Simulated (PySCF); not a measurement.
Gas-phase reaction: 4 SiOCl₂ → 2 SiCl₄ + O₂ + Si₂O₂

Method: PySCF energies plus ideal-gas RRHO corrections (1 bar). † marks an energy on the PBE0/def2-TZVP geometry and frequencies; other levels use their own. MP2 and CCSD(T) freeze the core. Open shells (unrestricted): O₂ (multiplicity 3); the rest are closed-shell singlets. SiOCl₂, Si₂O₂: computed as isolated molecules; such fragments, hydroxides, amides, oligomers or adducts are transient or little studied in the gas. MP2 isn't extrapolated to the basis-set limit; its ΔH°(298 K) is 52.5 kJ in def2-SVP and 138.5 kJ in def2-TZVPP. CCSD(T) isn't extrapolated to the basis-set limit; its ΔH°(298 K) is -5.7 kJ in def2-SVP and 80.6 kJ in def2-TZVPP. The harmonic model lacks anharmonicity and excited electronic states, which grow with temperature; levels with a mode under 35 cm⁻¹ are left out.

ΔH° and ΔS° at 298 K: BLYP/def2-TZVP† 142 kJ, -67 J/K; CCSD(T)/def2-TZVPP† 81 kJ, -67 J/K; MP2/def2-TZVPP† 138 kJ, -67 J/K; PBE/def2-SVP 30 kJ, -67 J/K; r2SCAN/def2-TZVP† 99 kJ, -67 J/K.

Q: With the heat capacities included, give log10 K (1 bar) at 600, 800, 1000, 2000, 2500 K from BLYP/def2-TZVP†, CCSD(T)/def2-TZVPP†, MP2/def2-TZVPP†, PBE/def2-SVP, r2SCAN/def2-TZVP†.

A: 
```csv
T (K),BLYP/def2-TZVP†,CCSD(T)/def2-TZVPP†,MP2/def2-TZVPP†,PBE/def2-SVP,r2SCAN/def2-TZVP†
600,-15.8,-10.4,-15.5,-6.1,-12.1
800,-12.6,-8.6,-12.4,-5.4,-9.8
1000,-10.7,-7.5,-10.5,-4.9,-8.5
2000,-6.8,-5.2,-6.7,-3.9,-5.7
2500,-6.0,-4.7,-5.9,-3.7,-5.1
```
